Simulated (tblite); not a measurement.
trifluoroiodomethane (CF3I), singlet, geometry from GFN2-xTB; GFN1-xTB in tblite.

Here is a job for tblite.
```
$ tblite run mol.xyz --method gfn1 --charge 0 --spin 0 --etemp 2000 --json tblite.json --no-restart

# file mol.xyz
5

F     -1.66535810     1.18875203    -0.23640787
C     -1.18219702    -0.02355094    -0.03090795
F     -1.66741670    -0.47662579     1.11129972
F     -1.60546198    -0.81050249    -1.00399960
I      0.97240214     0.01937154     0.02542297
```

Q: Write the output that tblite gives for this input, abridged.

A: 
```
xTB calculator
 | screened Coulomb repulsion
 | Coulomb electrostatics
 |  * isotropic Klopman-Ohno-Mataga-Nishimoto electrostatics
 |  * onsite third-order electrostatics
 | DFT-D3(BJ) dispersion correction

halogen bonding energy    0.0000000000000E+00 Eh
repulsion energy          3.7937997449427E-02 Eh
dispersion energy        -1.2285262193025E-03 Eh
number of electrons       3.2000000000000E+01 e
integral cutoff           2.3808421393427E+01 bohr

------------------------------------------------------------
  cycle        total energy    energy error   density error
------------------------------------------------------------
      1     -21.15780707899  -2.1194517E+01   5.5056391E-01
      2     -21.46413745745  -3.0633038E-01   2.7941292E-01
      3     -21.48966514289  -2.5527685E-02   1.4494182E-01
      4     -21.49048814593  -8.2300304E-04   5.9362176E-02
      5     -21.49293288353  -2.4447376E-03   1.8847343E-02
      6     -21.49349842335  -5.6553982E-04   3.6370480E-04
      7     -21.49349854728  -1.2392839E-07   2.6903220E-04
      8     -21.49349865440  -1.0711814E-07   3.7234072E-06
------------------------------------------------------------

electronic energy        -2.1530208125626E+01 Eh
total energy             -2.1493498654396E+01 Eh

Post processing:
 | Mayer-Wiberg bond orders

[Info] JSON dump of results written to 'tblite.json'
```
